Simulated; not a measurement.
# Ga2O2 monolayer in a perpendicular field, part 2 of 5

Aim: how the Ga2O2 monolayer screens a field along its normal, and what the field does to its bands. A positive field points along +c.

Plane-wave DFT, PBE-D3(BJ), built-in PAW (the session's first sound run).

So far. Step 2 (Relaxing the slab): The lattice constant a goes from 2.980 to 3.083 Å.

### 3. Single point, field 0

A sawtooth potential applies the field, turning back in the middle of the vacuum. With the dipole correction the typed value is the field outside the slab. The induced dipole is small, so the SCF threshold is tight.

The cell differs from the one that the last finished run ended in (c 39.200 → 21.970 Å).

input.yaml reads:

```yaml
crystal:
  lattice:
    - [3.08284702, 0.0, 0.0]
    - [-1.54142351, 2.6698238353, 0.0]
    - [0.0, 0.0, 21.9697783096]
  atoms:
    - { symbol: O, position: [0.3333333333, 0.6666666667, 0.4096536557] }
    - { symbol: Ga, position: [0.0, 0.0, 0.4432933514] }
    - { symbol: Ga, position: [0.0, 0.0, 0.5567066486] }
    - { symbol: O, position: [0.3333333333, 0.6666666667, 0.5903463443] }
kpoints:
  mp_grid: { grid: [18, 18, 1] }
  band_path:
    path: [[0, 0, 0], [0.5, 0, 0], [0.33333333, 0.33333333, 0], [0, 0, 0]]
    npoints: 16
hamiltonian:
  xc: pbe
  dispersion: d3bj
scf:
  occupations: { method: fermi_dirac, width: 0.05 }
  convergence: { dr2_threshold: 1.0e-10 }
efield:
  axis: 3
  dipole_correction: true
  ramp_position: 0.97
  ramp_width: 0.06
  amplitude: 0
output:
  dos: { projected: true, e_range: [-6, 5] }
  bader: true
  write_potential: true
  write_density: true
  volumetric_format: npy
  elf: true
```

Launch:

```
$ dft run input.yaml --threads 4 --pin off --max-ram 6144MiB --backend cpu --events-out ev --progress --plain --runs-dir out
```

Numbers of over 12 decimals in the logs are rounded to 6 here.

What it wrote:

```text
[...]
Crystal: 4 atoms, lattice volume = 180.826 Å³
Basis set: ecut = 420 eV, 3505 PW (Γ)
Bands: 23, of which v1, the nominal top of the filled ones, is band 19 counted from 1 (18 counted from 0)
Symmetry: 6 space group operations
k-points: 37 of 324 (time reversal used)
[...]
SCF iter   1: F=—  HF=-8702.244689 eV  |F-HF|=—  |Δ(HF+E_count)|=         —  Δρ=4.36e-3  dr2=4.16e-2  ethr=1.77e-3  p=0.000 e·Å  D=2.18e-14 V/Å  ΔV_dip=-0.00 eV  dr2_dipole=4.12e-8  V_vac-E_F(+/−)=5.95/5.95 eV  ⟨swp⟩=6.9  Hψ=4493  notcnv=0
efield: sawtooth ramp at fractional position 0.9700 (set: `efield.ramp_position`, or a place that a band, a saddle search or an elastic batch's reference lends), width 0.0600; the density the first Hamiltonian is built on has a dipole p = 0.000 e·Å; the dipole correction subtracts the counter field D = 2.18e-14 V/Å, which shifts the + side's vacuum level by -0.00 eV against the − side's; the planar-averaged density in the ramp window peaks in size at 6.6e-6 e/Å³
[...]
SCF iter   2: F=—  HF=-8702.244693 eV  |F-HF|=—  |Δ(HF+E_count)|=   3.86e-6  Δρ=4.32e-3  dr2=3.77e-2  ethr=1.10e-4  p=-0.000 e·Å  D=-1.44e-4 V/Å  ΔV_dip=0.00 eV  dr2_dipole=5.45e-7  V_vac-E_F(+/−)=5.92/5.91 eV  ⟨swp⟩=3.1  Hψ=2109  notcnv=0
[...]
SCF iter  11: F=-8702.237421 eV  HF=-8702.237421 eV  |F-HF|=3.09e-11  |Δ(HF+E_count)|=  4.55e-11  Δρ=1.24e-7  dr2=2.55e-11  ethr=1.00e-12  p=-0.000 e·Å  D=-4.98e-7 V/Å  ΔV_dip=0.00 eV  dr2_dipole=1.12e-12  V_vac-E_F(+/−)=6.03/6.03 eV  ⟨swp⟩=5.2  Hψ=2530  notcnv=0
SCF 1 converged in 11 iterations: F = -8702.237421 eV  dr2 = 2.55e-11
[...]
NSCF: frozen V_eff on 49 k-points
efield: sawtooth ramp at fractional position 0.9700 (kept from the solve that this one continues, or follows in the run), width 0.0600; the density the first Hamiltonian is built on has a dipole p = -0.000 e·Å; the dipole correction subtracts the counter field D = -4.98e-7 V/Å, which shifts the + side's vacuum level by +0.00 eV against the − side's; the planar-averaged density in the ramp window peaks in size at 9.0e-6 e/Å³
[...]
SCF converged after 11 iterations
Free energy (F): -8702.237421 eV
[...]
Internal energy: -8702.237421 eV  (E = F + TS)
E sigma→0 (E₀):  -8702.237421 eV
Fermi energy:    -1.878153 eV
Dipole field:    D = 0.000001 V/Å  (p = 0.000001 e·Å, saw-weighted, corrected)
Work function:   Φ+ = 6.0340 eV   Φ− = 6.0340 eV
Levels:          The Fermi level and band energies are counted from a zero that moves with the ramp; work functions are not
[...]
--- Band table (eV; the first three rows and the last of 37) ---
  k-point 0: bands = [... 15 lower, -4.7749, -4.7366, -4.7366, -3.4077, -1.1355, 1.7862, 3.8845, 3.9319]
  k-point 1: bands = [... 15 lower, -4.9098, -4.8104, -4.7695, -3.3370, -0.9473, 1.9129, 3.9391, 3.9990]
  k-point 2: bands = [... 15 lower, -5.2880, -4.9120, -4.8629, -3.1980, -0.4797, 2.2506, 4.1003, 4.2005]
  k-point 36: bands = [... 15 lower, -7.4252, -5.3383, -4.8930, -2.8395, 0.9059, 2.8737, 3.8906, 5.1285]
--- Bader charges: 4 sites ---
  site symbol  charge [e]  shift [e]
     0      O     -1.2043     0.0080
     1     Ga      1.2043     0.0080
     2     Ga      1.2043     0.0080
     3      O     -1.2043     0.0080
  estimated error of the sums over rays = 3.3e-4 e
```

Run time: 11 s. Hardware: 4 threads of Intel Xeon Platinum 8488C (Sapphire Rapids), shared host; peak memory 0.55 GiB; 43 s of CPU time.

In the SCF lines HF is the Harris–Foulkes energy and dr2 the Hartree energy of the density residual, in eV; the loop may stop once dr2 is under the threshold and the program's other checks hold. Hψ counts applications of the Hamiltonian.

Numbers from this step:

```yaml
dipole_along_the_normal: 1.00e-6 e·Å
gap_along_the_path: 1.704 eV
smallest_direct_gap_along_the_path: 2.272 eV
ionisation_energy_upper_face: 6.995 eV
electron_affinity_upper_face: 5.291 eV
gap_the_smaller_of_path_and_mesh: 1.704 eV
```

Running mean over a fixed 2.8 Å (it still follows the layers) of the planar mean; the ramp of the sawtooth is left out. Electron's electrostatic potential energy less the Fermi level against z:

z (Å), electron's electrostatic potential energy less the Fermi level (eV) and a bar from the least value:
```
     2.93       6.03 ##############################
     3.37       6.03 ##############################
     3.81       6.03 ##############################
     4.25       6.03 ##############################
     4.69       6.03 ##############################
     5.13       6.03 ##############################
     5.57       6.03 ##############################
     6.01       6.02 ##############################
     6.44       5.99 ##############################
     6.88       5.82 #############################
     7.32       4.93 ###########################
     7.76       2.69 #####################
     8.20       0.05 #############
     8.64      -2.13 #######
     9.08      -3.81 ###
     9.52      -4.61 #
     9.96      -4.83 
    10.40      -4.45 #
    10.84      -3.85 ###
    11.13      -3.85 ###
    11.57      -4.45 #
    12.01      -4.83 
    12.45      -4.61 #
    12.89      -3.81 ###
    13.33      -2.13 #######
    13.77       0.05 #############
    14.21       2.69 #####################
    14.65       4.93 ###########################
    15.09       5.82 #############################
    15.53       5.99 ##############################
    15.96       6.02 ##############################
    16.40       6.03 ##############################
    16.84       6.03 ##############################
    17.28       6.03 ##############################
    17.72       6.03 ##############################
    18.16       6.03 ##############################
    18.60       6.03 ##############################
    19.04       6.03 ##############################
```

The density of states has structure finer than the step of the table below, so its rows give means over 0.2 eV, whole bins alone (the curve runs from -6 to 2.74 eV). Peaks (eV: height): -4.62: 6.14, -3.90: 6.18, -3.66: 11.9, -3.46: 9.54, -3.19: 6.90, -0.98: 16.2.

Density of states against energy, zero at the Fermi level of the run, which the smearing sets inside the gap; means over each step:

```
energy (eV)  density of states (states/eV a cell)
       -5.8                                 0.681
       -5.6                                 0.726
       -5.4                                  1.05
       -5.2                                  1.14
       -5.0                                  1.29
       -4.8                                  2.09
       -4.6                                  4.31
       -4.4                                  2.63
       -4.2                                  2.73
       -4.0                                  3.94
       -3.8                                  4.36
       -3.6                                  4.62
       -3.4                                  5.18
       -3.2                                  5.49
       -3.0                                  2.78
       -2.8                                 0.150
       -2.6                                     0
       -2.4                                     0
       -2.2                                     0
       -2.0                                     0
       -1.8                                     0
       -1.6                                0.0210
       -1.4                                 0.475
       -1.2                                  2.69
       -1.0                                  7.15
       -0.8                                     0
       -0.6                                     0
       -0.4                                     0
       -0.2                                     0
        0.0                                     0
        0.2                                     0
        0.4                                     0
        0.6                                     0
        0.8                                0.0655
        1.0                                 0.135
        1.2                                 0.150
        1.4                                 0.163
        1.6                                 0.179
        1.8                                 0.198
        2.0                                 0.571
        2.2                                 0.823
        2.4                                 0.951
        2.6                                  1.11
```

Projected DOS per atom over height of the atomic layer and energy from the Fermi level. Layers: O Ga Ga O from below.

Ten even steps from '_' (0.00 states/eV) to '@' (2.01 states/eV), each cell a mean:
```
__....__
__....__
________
________
________
________
________
________
________
**++++**
________
________
________
________
##____##
@@....@@
@@....@@
++....++
**::::**
::____::
..____..
..____..
```
Columns: height of the atomic layer (Å) from 9 to 13.0 (not evenly spaced); rows upwards: energy from the Fermi level (eV) from -5.96 to 2.68.

Electronic bands along the path, in eV, zero at the Fermi level of the run, which the smearing sets inside the gap:

```
  point  band 16  band 17  band 18  band 19  band 20  band 21  band 22  band 23
      Γ    -2.90    -2.86    -2.86    -1.53     0.74     3.66     5.76     5.81
halfway    -3.61    -3.47    -3.38    -1.05     2.91     4.47     6.21     6.74
      M    -4.00    -3.87    -3.19    -1.24     1.95     4.64     5.76     7.46
halfway    -4.69    -3.71    -3.09    -1.10     2.44     5.30     6.16     6.27
      K    -5.55    -3.46    -3.01    -0.96     2.78     4.75     5.77     7.01
halfway    -3.93    -3.84    -3.46    -0.99     3.45     4.72     5.93     7.08
      Γ    -2.90    -2.86    -2.86    -1.53     0.74     3.66     5.76     5.81
```

Electrostatic potential energy in the ca plane at fractional y = 0.667, with atoms of O within 0.2 Å of it. With pseudopotentials it is smooth inside the atoms' cores, unlike the true potential.

Ten even steps from '0' (-36 eV) to '9' (4 eV), each cell a mean:
```
99999999999999999999986557888656789999999999
99999999999999999999986557888655789999999999
99999999999999999999987778888777889999999999
99999999999999999999734788998886359999999999
99999999999999999998200589999971006999999999
99999999999999999998100489999971005999999999
99999999999999999999623788998885248999999999
99999999999999999999987778888777889999999999
```
Columns run along c (16.0 Å, from fractional 0.06 to 0.79 of the cell; values clipped at the 3rd and 97th percentile), rows up along a (3.1 Å). Atoms in or near the plane, at fractional coordinates: O at (0.41, 0.33), O at (0.59, 0.33).

ELF in the ca plane at fractional y = 0.667, with atoms of O within 0.2 Å of it. It is the smooth field of the valence electrons, not physical close to the nuclei.

Ten even steps from '0' (0.00) to '9' (0.86), each cell a mean:
```
00000000000000000000111223564222110000000000
00000000000000000000011223564221110000000000
00000000000000000013554222443223554200000000
00000000000000000247998631111258998631000000
00000000000000001369967851000378689852000000
00000000000000001379967851000378589852000000
00000000000000000258999731111258998631000000
00000000000000000024565322343224665310000000
```
Columns run along c (16.0 Å, from fractional 0.06 to 0.79 of the cell), rows up along a (3.1 Å). Atoms in or near the plane, at fractional coordinates: O at (0.41, 0.33), O at (0.59, 0.33).

Valence density in the ca plane at fractional y = 0.667, with atoms of O within 0.2 Å of it. It is the smooth field of the valence electrons, not physical close to the nuclei.

Ten steps, logarithmic in the rise over the least value, from '0' (0.0 e/Å³) to '9' (6.4 e/Å³), each cell a mean:
```
00000000000000000000123443223344321000000000
00000000000000000000123443223343321000000000
00000000000000000001344432222334432100000000
00000000000000000013576532112246764200000000
00000000000000000025899642111358996310000000
00000000000000000025899742111358996310000000
00000000000000000013677532112246774200000000
00000000000000000002344432222334442100000000
```
Columns run along c (16.0 Å, from fractional 0.06 to 0.79 of the cell), rows up along a (3.1 Å). Atoms in or near the plane, at fractional coordinates: O at (0.41, 0.33), O at (0.59, 0.33).

The gap is 1.70 eV, with the valence edge 7.00 eV and the conduction edge 5.29 eV under the upper vacuum level.

### 4. Single point, field 0.1 V/Å

input.yaml: that of step 3 with these lines changed.

```diff
@@ -26,6 +26,4 @@
   ramp_width: 0.06
-  amplitude: 0
+  amplitude: 0.1
 output:
-  dos: { projected: true, e_range: [-6, 5] }
-  bader: true
   write_potential: true
@@ -33,2 +31 @@
   volumetric_format: npy
-  elf: true
```

What it wrote:

```text
[...]
Crystal: 4 atoms, lattice volume = 180.826 Å³
Basis set: ecut = 420 eV, 3505 PW (Γ)
Bands: 23, of which v1, the nominal top of the filled ones, is band 19 counted from 1 (18 counted from 0)
Symmetry: 6 space group operations
k-points: 37 of 324 (time reversal used)
[...]
--- Band table (eV; the first three rows and the last of 37) ---
  k-point 0: bands = [... 15 lower, -4.7853, -4.7268, -4.7268, -3.4081, -1.1359, 1.7848, 3.5921, 4.1504]
  k-point 1: bands = [... 15 lower, -4.9004, -4.8204, -4.7602, -3.3374, -0.9477, 1.9114, 3.6551, 4.2075]
  k-point 2: bands = [... 15 lower, -5.2827, -4.9208, -4.8548, -3.1983, -0.4802, 2.2485, 3.8428, 4.3775]
  k-point 36: bands = [... 15 lower, -7.4243, -5.3402, -4.8918, -2.8398, 0.9056, 2.8733, 3.8902, 5.1282]
[key lines of the parts left out:]
SCF converged after 15 iterations
Free energy (F): -8702.238538 eV
Fermi energy:    -1.878491 eV
Dipole field:    D = 0.022361 V/Å  (p = 0.022346 e·Å, saw-weighted, corrected)
```

Wall time 5.3 s (4 threads); peak memory 0.53 GiB.

The dipole is 0.0223 e·Å, and the gap 1.704 eV.

### 5. Atoms held, field -0.1 V/Å

input.yaml: that of step 4 with these lines changed.

```diff
@@ -26,3 +26,3 @@
   ramp_width: 0.06
-  amplitude: 0.1
+  amplitude: -0.1
 output:
```

What it wrote:

```text
[...]
Crystal: 4 atoms, lattice volume = 180.826 Å³
Basis set: ecut = 420 eV, 3505 PW (Γ)
Bands: 23, of which v1, the nominal top of the filled ones, is band 19 counted from 1 (18 counted from 0)
Symmetry: 6 space group operations
k-points: 37 of 324 (time reversal used)
[...]
--- Band table (eV; the first three rows and the last of 37) ---
  k-point 0: bands = [... 15 lower, -4.7853, -4.7268, -4.7268, -3.4081, -1.1359, 1.7848, 3.5921, 4.1504]
  k-point 1: bands = [... 15 lower, -4.9004, -4.8204, -4.7602, -3.3374, -0.9477, 1.9114, 3.6551, 4.2075]
  k-point 2: bands = [... 15 lower, -5.2827, -4.9208, -4.8548, -3.1983, -0.4802, 2.2485, 3.8428, 4.3775]
  k-point 36: bands = [... 15 lower, -7.4243, -5.3402, -4.8918, -2.8398, 0.9056, 2.8733, 3.8902, 5.1282]
[key lines of the parts left out:]
SCF converged after 15 iterations
Free energy (F): -8702.238538 eV
Fermi energy:    -1.878491 eV
Dipole field:    D = -0.022361 V/Å  (p = -0.022346 e·Å, saw-weighted, corrected)
```

The job ended after 5.3 s (4 threads; peak memory 0.55 GiB; 20 s of CPU time).

The dipole is -0.0223 e·Å, and the gap 1.704 eV.

### 6. Atoms held, field 0.5 V/Å

input.yaml: that of step 5 with these lines changed.

```diff
@@ -26,3 +26,3 @@
   ramp_width: 0.06
-  amplitude: -0.1
+  amplitude: 0.5
 output:
```

What it wrote:

```text
[...]
Crystal: 4 atoms, lattice volume = 180.826 Å³
Basis set: ecut = 420 eV, 3505 PW (Γ)
Bands: 23, of which v1, the nominal top of the filled ones, is band 19 counted from 1 (18 counted from 0)
Symmetry: 6 space group operations
k-points: 37 of 324 (time reversal used)
[...]
--- Band table (eV; the first three rows and the last of 37) ---
  k-point 0: bands = [... 15 lower, -4.8757, -4.6516, -4.6516, -3.4174, -1.1465, 1.7291, 2.2300, 3.5135]
  k-point 1: bands = [... 15 lower, -4.9101, -4.8239, -4.6856, -3.3462, -0.9591, 1.8445, 2.3057, 3.5772]
  k-point 2: bands = [... 15 lower, -5.2164, -5.0083, -4.7824, -3.2061, -0.4931, 2.1412, 2.5392, 3.7675]
  k-point 36: bands = [... 15 lower, -7.4047, -5.3823, -4.8654, -2.8472, 0.8974, 2.8651, 3.8814, 5.1212]
[key lines of the parts left out:]
SCF converged after 13 iterations
Free energy (F): -8702.265362 eV
Fermi energy:    -1.886835 eV
Dipole field:    D = 0.111897 V/Å  (p = 0.111820 e·Å, saw-weighted, corrected)
```

Wall time 5.3 s (4 threads); peak memory 0.55 GiB.

The dipole is 0.112 e·Å, and the gap 1.701 eV.

### 7. Single point, field -0.3 V/Å

input.yaml: that of step 6 with these lines changed.

```diff
@@ -26,4 +26,6 @@
   ramp_width: 0.06
-  amplitude: 0.5
+  amplitude: -0.3
 output:
+  dos: { projected: true, e_range: [-6, 5] }
+  bader: true
   write_potential: true
@@ -31 +33,2 @@
   volumetric_format: npy
+  elf: true
```

What it wrote:

```text
[...]
Crystal: 4 atoms, lattice volume = 180.826 Å³
Basis set: ecut = 420 eV, 3505 PW (Γ)
Bands: 23, of which v1, the nominal top of the filled ones, is band 19 counted from 1 (18 counted from 0)
Symmetry: 6 space group operations
k-points: 37 of 324 (time reversal used)
[...]
k-point 2: bands = [... 15 lower, -5.2530, -4.9609, -4.8197, -3.2009, -0.4844, 2.2277, 3.0671, 4.0039]
  k-point 36: bands = [... 15 lower, -7.4173, -5.3548, -4.8824, -2.8422, 0.9029, 2.8706, 3.8873, 5.1259]
--- Bader charges: 4 sites ---
  site symbol  charge [e]  shift [e]
     0      O     -1.1959     0.0081
     1     Ga      1.2127     0.0080
     2     Ga      1.1957     0.0080
     3      O     -1.2126     0.0080
  estimated error of the sums over rays = 3.5e-4 e
[key lines of the parts left out:]
SCF converged after 15 iterations
Free energy (F): -8702.247477 eV
Fermi energy:    -1.881238 eV
Dipole field:    D = -0.067097 V/Å  (p = -0.067050 e·Å, saw-weighted, corrected)
```

The job ended after 14 s (4 threads; peak memory 0.57 GiB; 52 s of CPU time).

The dipole is -0.0670 e·Å, and the gap 1.703 eV.

(Continued in part 3 of 5.)

[Logs are printed without paths, hosts, clocks, repeated set-up lines and the standing remarks that a program may print on its own settings, such as how far it seeks lower states.]

[Hosts, paths, dates, database ids (printed as entryN), source tags and the programs' standing remarks are cut or masked in the printed files.]

[Maps of the electrostatic potential energy from the program leave out the sawtooth potential of an applied field or a dipole correction, so their vacuum need not be flat; planar profiles and work functions include it.]

[The density of states shown here was stored with 400 of the rows of the run's finer table, so its peaks can read low, often by over a quarter, or be missed, and its means over a window can be off by a tenth or more.]
